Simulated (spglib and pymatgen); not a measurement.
Rb(CrS$_{2}$)$_{2}$ structure problem

The cell below is in an arbitrary setting: basis, origin, orientation and order of atoms are not standard.

```
Rb(CrS2)2
1.0
   -6.87663     0.00000     5.95797
    0.00000    15.97377     5.95797
    6.87663    15.97377    -5.95797
Cr Rb S
8 4 16
Direct
  0.42321   0.69574   0.11339
  0.92321   0.69574   0.61339
  0.42659   0.44267   0.36677
  0.42321   0.19574   0.61339
  0.92045   0.94881   0.36063
  0.41983   0.94881   0.86001
  0.92321   0.19574   0.11339
  0.92597   0.44267   0.86615
  0.14520   0.97375   0.58538
  0.31349   0.30546   0.75367
  0.70122   0.41773   0.64140
  0.53293   0.08602   0.47311
  0.17359   0.86171   0.36368
  0.00535   0.52977   0.19562
  0.66828   0.28415   0.10846
  0.67283   0.52977   0.86310
  0.16812   0.61776   0.60830
  0.17814   0.10733   0.11832
  0.84510   0.10733   0.78528
  0.01216   0.77372   0.95234
  0.17323   0.36189   0.86350
  0.00571   0.02959   0.69580
  0.84071   0.36189   0.53098
  0.67319   0.02959   0.36328
  0.84107   0.86171   0.03116
  0.67830   0.77372   0.61848
  0.00132   0.28415   0.44150
  0.83426   0.61776   0.27444
```

Task: What is the symmetry of this crystal? Give space group, standard cell and sites.

Result: Orthorhombic, point group mmm, Pearson symbol oP28; the primitive cell holds 28 atoms. Sites, in one of the equivalent choices of origin:

Space group Pmmn, origin choice 1 (No. 59); a = 6.877 Å, b = 15.974 Å, c = 5.958 Å, α = 90.00°, β = 90.00°, γ = 90.00°

| atom | site | symmetry | x | y | z |
|---|---|---|---|---|---|
| Rb | 2a | mm2 | 0.0000 | 0.0000 | 0.3597 |
| Rb | 2b | mm2 | 0.0000 | 0.5000 | 0.0280 |
| Cr | 4e | m.. | 0.0000 | 0.2503 | 0.0031 |
| Cr | 4d | -1 | 0.2500 | 0.2500 | 0.5000 |
| S | 8g | 1 | 0.2501 | 0.1663 | 0.1661 |
| S | 4e | m.. | 0.0000 | 0.1669 | 0.6720 |
| S | 4e | m.. | 0.0000 | 0.3335 | 0.3384 |

Structure: Materials Project mp-1239181, relaxed with DFT. Worked out with spglib and pymatgen to 0.01 Å.
